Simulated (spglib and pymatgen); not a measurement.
**K(Ti₃Se₄)₄ in P-1**

Space group P-1 (No. 2); a = 7.1993 Å, b = 9.9063 Å, c = 10.5402 Å, α = 61.98°, β = 70.03°, γ = 90.00°

| atom | site | symmetry | x | y | z |
|---|---|---|---|---|---|
| K | 1a | -1 | 0.0000 | 0.0000 | 0.0000 |
| Ti | 2i | 1 | 0.3094 | 0.3573 | 0.1335 |
| Ti | 2i | 1 | 0.8076 | 0.3575 | 0.1331 |
| Ti | 2i | 1 | 0.1190 | 0.1327 | 0.5089 |
| Ti | 2i | 1 | 0.6221 | 0.1337 | 0.5096 |
| Ti | 2i | 1 | 0.1986 | 0.5095 | 0.3566 |
| Ti | 2i | 1 | 0.3057 | 0.4912 | 0.6416 |
| Se | 2i | 1 | 0.7218 | 0.0478 | 0.3053 |
| Se | 2i | 1 | 0.2231 | 0.0480 | 0.3034 |
| Se | 2i | 1 | 0.4494 | 0.6965 | 0.3513 |
| Se | 2i | 1 | 0.0510 | 0.3053 | 0.6467 |
| Se | 2i | 1 | 0.1499 | 0.3530 | 0.9520 |
| Se | 2i | 1 | 0.3515 | 0.6482 | 0.0478 |
| Se | 2i | 1 | 0.4584 | 0.3324 | 0.3339 |
| Se | 2i | 1 | 0.0413 | 0.6661 | 0.6671 |

Problem. Expand the sites to the full conventional cell.

Solution. 29 atoms, in fractional coordinates:

| atom | x | y | z |
|---|---|---|---|
| K | 0.0000 | 0.0000 | 0.0000 |
| Ti | 0.3094 | 0.3573 | 0.1335 |
| Ti | 0.6906 | 0.6427 | 0.8665 |
| Ti | 0.1924 | 0.6425 | 0.8669 |
| Ti | 0.8076 | 0.3575 | 0.1331 |
| Ti | 0.1190 | 0.1327 | 0.5089 |
| Ti | 0.8810 | 0.8673 | 0.4911 |
| Ti | 0.3779 | 0.8663 | 0.4904 |
| Ti | 0.6221 | 0.1337 | 0.5096 |
| Ti | 0.1986 | 0.5095 | 0.3566 |
| Ti | 0.8014 | 0.4905 | 0.6434 |
| Ti | 0.3057 | 0.4912 | 0.6416 |
| Ti | 0.6943 | 0.5088 | 0.3584 |
| Se | 0.2782 | 0.9522 | 0.6947 |
| Se | 0.7218 | 0.0478 | 0.3053 |
| Se | 0.2231 | 0.0480 | 0.3034 |
| Se | 0.7769 | 0.9520 | 0.6966 |
| Se | 0.4494 | 0.6965 | 0.3513 |
| Se | 0.5506 | 0.3035 | 0.6487 |
| Se | 0.0510 | 0.3053 | 0.6467 |
| Se | 0.9490 | 0.6947 | 0.3533 |
| Se | 0.1499 | 0.3530 | 0.9520 |
| Se | 0.8501 | 0.6470 | 0.0480 |
| Se | 0.3515 | 0.6482 | 0.0478 |
| Se | 0.6485 | 0.3518 | 0.9522 |
| Se | 0.4583 | 0.3324 | 0.3339 |
| Se | 0.5417 | 0.6676 | 0.6661 |
| Se | 0.0413 | 0.6661 | 0.6671 |
| Se | 0.9587 | 0.3339 | 0.3329 |

Structure: Materials Project mp-1224082, relaxed with DFT. By spglib and pymatgen, symprec 0.01 Å.
